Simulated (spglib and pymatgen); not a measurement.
## BaGdCuSe3: a form to analyse

```
BaGdCuSe3
1.0
    2.10778    -7.06395     0.00000
    2.10778     7.06395     0.00000
    0.00000     0.00000    10.77255
Ba Gd Cu Se
2 2 2 6
Cartesian
  2.10778   3.51516   8.07941
  2.10778  -3.51516   2.69314
  0.00000   0.00000   0.00000
  0.00000   0.00000   5.38628
  2.10778  -0.38795   8.07941
  2.10778   0.38795   2.69314
  2.10778  -1.87859   6.09629
  2.10778   1.87859   4.67626
  2.10778   1.87859   0.71002
  2.10778  -1.87859  10.06253
  2.10778   6.05281   2.69314
  2.10778  -6.05281   8.07941
```

Compute the reciprocal basis b1, b2, b3 (a_i·b_j = 2π δ_ij).

rows in 1/Å:
```
 1.4905  -0.4447   0.0000
 1.4905   0.4447   0.0000
 0.0000   0.0000   0.5833
```

Zone volume 0.7732 Å⁻³.

How many irreducible k-points remain of a Γ-centred 8×8×4 mesh, with time reversal?

63 of 256.

Coordinates from mp-20157 of the Materials Project (computed, not measured). Worked out with spglib and pymatgen to 0.01 Å.
